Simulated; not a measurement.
Planning a run of the program on Bi2Se3 (R-3m). The input:

```yaml
crystal:
  lattice:
    - [2.0956832629, 1.209943296, 9.9762290674]
    - [-2.0956832629, 1.209943296, 9.9762290674]
    - [0.0, -2.419886592, 9.9762290674]
  atoms:
    - { symbol: Bi, position: [0.398435, 0.398435, 0.398435] }
    - { symbol: Bi, position: [0.601565, 0.601565, 0.601565] }
    - { symbol: Se, position: [0.0, 0.0, 0.0] }
    - { symbol: Se, position: [0.215715, 0.215715, 0.215715] }
    - { symbol: Se, position: [0.784285, 0.784285, 0.784285] }
kpoints:
  mp_grid: { grid: [6, 6, 6] }
hamiltonian:
  xc: pbe
  pseudopotentials: { kind: paw, paw: { folder: soft_1 } }
scf:
  occupations: { method: fixed }
gw:
  n_empty_bands: 633
  ecut_chi: 150.0
  qp_bands: [v2, c2]
  qp_kpoints: band_edges
  screening: { model: contour_deformation }
```

```sh
dft run input.yaml --threads 2 --pin off --max-ram 92160MiB --backend cuda --events-out ev --progress --plain --runs-dir out --devices 1 --max-vram 13GiB
```

**Question.** How long will it take on 1 × NVIDIA H100 80GB HBM3 (shared by 6 runs) with 2 threads of AMD EPYC 7R13 (Zen 3), shared host, and how much memory?

It took 13 min; on shared hardware allow 6.3 min to 25 min. Peak host memory was 4.9 GiB. The sizes that set the cost: 2901 plane waves a state, 32 irreducible k points, 672 bands summed, 619 plane waves in the screening and 10 SCF cycles.

The screening grows as filled bands × empty bands × pairs of k points, times the square of the screening basis for the matrix.

[Paths, hosts, dates, memory and timing lines, banners, echoed tables and standing remarks are left out of the program output.]

[Logs are printed without paths, hosts, clocks, repeated set-up lines and the standing remarks that a program may print on its own settings, such as how far it seeks lower states.]

[Runs of the session that timed out or met a known fault of the program may be left out.]

[Cells called generated may have been cut or substituted from an entry of the Crystallography Open Database or the Materials Project.]

[Hosts, paths, dates, database ids (printed as entryN), source tags and the programs' standing remarks are cut or masked in the printed files.]
